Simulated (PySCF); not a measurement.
Gas-phase reaction: Ge₂H₆ + GeH₂Cl₂ = 3 GeH₂ + 2 HCl

Method: PySCF energies plus ideal-gas RRHO corrections (1 bar). † marks an energy on the PBE0/def2-TZVP geometry and frequencies; other levels use their own. MP2 and CCSD(T) freeze the core. 6-31G* has spherical d functions here. All species are closed-shell singlets. B3LYP is the form with VWN-RPA correlation. Ge: all electrons, no relativistic terms. GeH₂: computed as isolated molecules; such fragments, hydroxides, amides, oligomers or adducts are transient or little studied in the gas. MP2 isn't extrapolated to the basis-set limit; its ΔH°(298 K) is 682.1 kJ in def2-SVP and 709.5 kJ in def2-TZVPP. CCSD(T) isn't extrapolated to the basis-set limit; its ΔH°(298 K) is 622.8 kJ in def2-SVP and 657.7 kJ in def2-TZVPP. The harmonic model lacks anharmonicity and excited electronic states, which grow with temperature; levels with a mode under 35 cm⁻¹ are left out. Internal rotation in Ge₂H₆ is treated as a harmonic vibration of one conformer, which makes the entropy rough.

ΔH° and ΔS° at 298 K: B3LYP/def2-TZVP† 586 kJ, 434 J/K; CCSD(T)/def2-SVP† 623 kJ, 434 J/K; HF/6-31G* 605 kJ, 438 J/K; HF/def2-TZVP† 598 kJ, 434 J/K; MP2/def2-SVP† 682 kJ, 434 J/K; PBE/def2-SVP 651 kJ, 432 J/K.

With the heat capacities included, give log10 K (1 bar) at 500, 600, 1000, 1200, 2000 K from B3LYP/def2-TZVP†, CCSD(T)/def2-SVP†, HF/6-31G*, HF/def2-TZVP†, MP2/def2-SVP†, PBE/def2-SVP.


```
T (K)  B3LYP/def2-TZVP†  CCSD(T)/def2-SVP†  HF/6-31G*  HF/def2-TZVP†  MP2/def2-SVP†  PBE/def2-SVP
-----  ----------------  -----------------  ---------  -------------  -------------  ------------
500               -38.5              -42.4      -40.2          -39.8          -48.6         -45.5
600               -28.4              -31.6      -29.7          -29.4          -36.7         -34.2
1000               -8.2              -10.1       -8.9           -8.9          -13.2         -11.8
1200               -3.3               -4.9       -3.8           -3.8           -7.5          -6.3
2000                6.3                5.4        6.2            6.0            3.8           4.5
```
